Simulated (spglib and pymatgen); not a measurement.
Space group Pnma (No. 62); a = 7.3123 Å, b = 4.5781 Å, c = 7.7840 Å, α = 90.00°, β = 90.00°, γ = 90.00°

```tsv
atom	site	symmetry	x	y	z
La	4c	.m.	0.0396	0.2500	0.3259
Al	4c	.m.	0.1390	0.2500	0.9335
Pt	4c	.m.	0.2108	0.7500	0.1190
```

In the conventional cell, repeated periodically, the La atom at (0.0396, 0.2500, 0.3259) of the first cell is replaced by Sc; no atom relaxes.

Problem. Give the symmetry of the changed crystal and its independent sites.

Solution. Monoclinic, point group m (order 2, from 8), Pearson symbol mP12. Geometry alone; nothing is said of energy. Sites in one of the equivalent settings:

Space group Pm (No. 6); a = 7.3123 Å, b = 4.5781 Å, c = 7.7840 Å, α = β = γ = 90.00°

```tsv
atom	site	symmetry	x	y	z
Sc	1a	m	0.0396	0.0000	0.3259
La	1b	m	0.9604	0.5000	0.6741
La	1b	m	0.4604	0.5000	0.8259
La	1a	m	0.5396	0.0000	0.1741
Al	1a	m	0.1390	0.0000	0.9335
Al	1b	m	0.8610	0.5000	0.0665
Al	1b	m	0.3610	0.5000	0.4335
Al	1a	m	0.6390	0.0000	0.5665
Pt	1a	m	0.2892	0.0000	0.6190
Pt	1b	m	0.7108	0.5000	0.3810
Pt	1b	m	0.2108	0.5000	0.1190
Pt	1a	m	0.7892	0.0000	0.8810
```

Coordinates from mp-1103109 of the Materials Project (computed, not measured). (spglib and pymatgen; tolerance 0.01 Å.)
